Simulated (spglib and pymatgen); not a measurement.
**Ce2ZnNi2: one structure**

Consider the following.

```xyz
5
Lattice="-2.1901 2.7157 3.9361 2.1901 -2.7157 3.9361 2.1901 2.7157 -3.9361" Properties=species:S:1:pos:R:3 pbc="T T T"
Ce     0.0000     2.7157     1.5619
Ce     2.1901     0.0000     2.3743
Zn     0.0000     0.0000     0.0000
Ni     0.0000     1.3136     3.9361
Ni     2.1901     1.4021     0.0000
```

Problem. Reduce this cell to its standard setting and name the space group.

Solution. Orthorhombic, point group mmm, Pearson symbol oI10; the primitive cell holds 5 atoms. Sites, in one of the equivalent choices of origin:

Space group Immm (No. 71); a = 4.380 Å, b = 5.431 Å, c = 7.872 Å, α = β = γ = 90.00°

| atom | site | symmetry | x | y | z |
|---|---|---|---|---|---|
| Ce | 4j | mm2 | 0.0000 | 0.5000 | 0.1984 |
| Zn | 2a | mmm | 0.0000 | 0.0000 | 0.0000 |
| Ni | 4h | m2m | 0.0000 | 0.2418 | 0.5000 |

Structure: Materials Project mp-574021, relaxed with DFT. (spglib and pymatgen; tolerance 0.01 Å.)
